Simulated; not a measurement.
Converging the plane-wave cutoff: CsI (P4mm, 2 atoms in the cell)

```yaml
crystal:
  lattice:
    - [4.55629, 0.00000, 0.00000]
    - [0.00000, 4.55629, 0.00000]
    - [0.00000, 0.00000, 4.55629]
  atoms:
    - { symbol: Cs, position: [0.00000, 0.00000, 0.01097] }
    - { symbol: I, position: [0.50000, 0.50000, 0.50000] }
```

Level of theory: PBEsol, default PAW files made with PBE (plane waves).

Base settings: basis.ecutwfc = 420 eV; kpoints.mp_grid.grid = 6 6 6; hamiltonian.xc = pbesol; hamiltonian.pseudopotentials = {kind: paw} (the program's default PAW files); scf.occupations.method = fermi_dirac; scf.occupations.width = 0.01 eV.

The second cell is the first with its lattice scaled by 0.98.

The mesh stays at the base's, so the ladder's end is converged at best in this setting alone.

The first pressure column holds the program's estimate of the finite-basis (Pulay) stress, which hides part of the cutoff error; the other is without it.

Only quantities that move along the ladder and can be compared are tabulated.

The count of work is k-points × plane waves × bands × iterations; it is no time. 

The starting cell has typed, rounded lattice constants, without a prior relaxation at this level. Its lattice was rescaled by up to half a per cent. One atom was moved a little off its site on purpose.

| basis.ecutwfc | free energy less the last step's (meV/atom) | energy of the compressed cell less the first (meV/atom) | pressure (GPa) | pressure without the Pulay estimate (GPa) | largest difference of a force vector from the last step's (eV/Å) | count of work / last |
|---|---|---|---|---|---|---|
| 145 eV | 48227.23 | -637.91 | -8.05 | -662.05 | 0.060 | 0.065 |
| 170 eV | 16771.35 | -608.55 | -1.98 | -275.21 | 0.031 | 0.078 |
| 190 eV | 6990.45 | -15.25 | -0.32 | -129.41 | 0.061 | 0.085 |
| 210 eV | 2967.42 | -48.40 | -0.27 | -61.49 | 0.032 | 0.089 |
| 230 eV | 1221.79 | 12.92 | -0.30 | -28.63 | 0.007 | 0.11 |
| 250 eV | 490.80 | 8.07 | -0.45 | -13.22 | 0.002 | 0.12 |
| 295 eV | 53.73 | -0.64 | -0.37 | -2.30 | 0.001 | 0.15 |
| 335 eV | 5.33 | -0.30 | -0.38 | -0.61 | 0.000 | 0.20 |
| 380 eV | 1.07 | -0.23 | -0.37 | -0.38 | 0.000 | 0.23 |
| 420 eV | 0.74 | -0.22 | -0.37 | -0.38 | 0.000 | 0.27 |
| 460 eV | 0.37 | -0.22 | -0.37 | -0.38 | 0.000 | 0.30 |
| 505 eV | 0.17 | -0.22 | -0.37 | -0.38 | 0.000 | 0.36 |
| 565 eV | 0.10 | -0.22 | -0.37 | -0.37 | 0.000 | 0.42 |
| 630 eV | 0.06 | -0.22 | -0.37 | -0.37 | 0.000 | 0.49 |
| 735 eV | 0.04 | -0.22 | -0.37 | -0.37 | 0.000 | 0.63 |
| 840 eV | 0.02 | -0.22 | -0.37 | -0.37 | 0.000 | 0.75 |
| 1010 eV | 0.00 | -0.22 | -0.37 | -0.37 | 0.000 | 1.0 |

Coarsest basis.ecutwfc that holds the pressure without the Pulay estimate within 0.1 GPa of the last step, with all finer ones: 380 eV, at 0.23 of the last step's count of work; the step before is off by 0.24 GPa.

Coarsest basis.ecutwfc that holds the forces within 0.02 eV/Å of the last step, with all finer ones: 230 eV, at 0.11 of the last step's count of work; the step before is off by 0.032 eV/Å.

Coarsest basis.ecutwfc that holds the free energy within 2 meV/atom of the last step, with all finer ones: 380 eV, at 0.23 of the last step's count of work; the step before is off by 5.3 meV/atom.

The energy difference between the two cells stays within 1 meV/atom of the last step's from 295 eV on, the total only from 420 eV on: much of the error is common to both cells and cancels.

At the lowest cutoff the pressure without the Pulay estimate lies 662 GPa under the last step's, the usual sign of Pulay stress in an incomplete plane-wave basis.

Keys are those of the program.
